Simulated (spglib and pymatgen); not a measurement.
**Dy₂Ge₆Pd structure problem**

The cell below is in an arbitrary setting: basis, origin, orientation and order of atoms are not standard.

```
Dy2Ge6Pd
1.0
    4.11291    -4.06758    21.67439
    8.22582     0.00000   -21.67439
   -4.11291     4.06758     0.00000
Dy Ge Pd
8 24 4
Direct
  0.37002   0.38754   0.80966
  0.78096   0.63604   0.72308
  0.61852   0.13604   0.56064
  0.02972   0.38480   0.46936
  0.12126   0.63878   0.06338
  0.28370   0.13878   0.22582
  0.53246   0.88754   0.97210
  0.86728   0.88480   0.30692
  0.36504   0.60848   0.30368
  0.73619   0.64429   0.19207
  0.36362   0.60687   0.74466
  0.91337   0.89313   0.86693
  0.23156   0.86072   0.67468
  0.23761   0.13045   0.66581
  0.47119   0.87929   0.39707
  0.91942   0.16286   0.85806
  0.41479   0.37929   0.34067
  0.53370   0.66286   0.47234
  0.97932   0.10848   0.91796
  0.61505   0.35941   0.50117
  0.78736   0.41671   0.78808
  0.17346   0.91671   0.17418
  0.15069   0.63045   0.57889
  0.17166   0.91510   0.61478
  0.78594   0.41510   0.22906
  0.00029   0.39313   0.95385
  0.67979   0.14429   0.13567
  0.23117   0.85941   0.11729
  0.91981   0.16417   0.41545
  0.61728   0.36072   0.06040
  0.97752   0.10687   0.35856
  0.53593   0.66417   0.03157
  0.58990   0.88450   0.52620
  0.56108   0.13908   0.00654
  0.30650   0.38450   0.24280
  0.84448   0.63908   0.28994
```

Question: What is the symmetry of this crystal? Give space group, standard cell and sites.

Answer: Orthorhombic, point group mmm, Pearson symbol oS72; the primitive cell holds 36 atoms. Sites, in one of the equivalent choices of origin:

Space group Cmce (No. 64); a = 8.226 Å, b = 8.135 Å, c = 21.674 Å, α = β = γ = 90.00°

| atom | site | symmetry | x | y | z |
|---|---|---|---|---|---|
| Dy | 16g | 1 | 0.2514 | 0.3756 | 0.0812 |
| Ge | 16g | 1 | 0.2772 | 0.1261 | 0.1929 |
| Ge | 8f | m.. | 0.0000 | 0.1187 | 0.4565 |
| Ge | 8f | m.. | 0.0000 | 0.1325 | 0.0282 |
| Ge | 8f | m.. | 0.0000 | 0.3476 | 0.3081 |
| Ge | 8f | m.. | 0.0000 | 0.4049 | 0.1930 |
| Pd | 8f | m.. | 0.0000 | 0.1273 | 0.1417 |

Coordinates from mp-1202284 of the Materials Project (computed, not measured). Analysis: spglib and pymatgen, 0.01 Å.
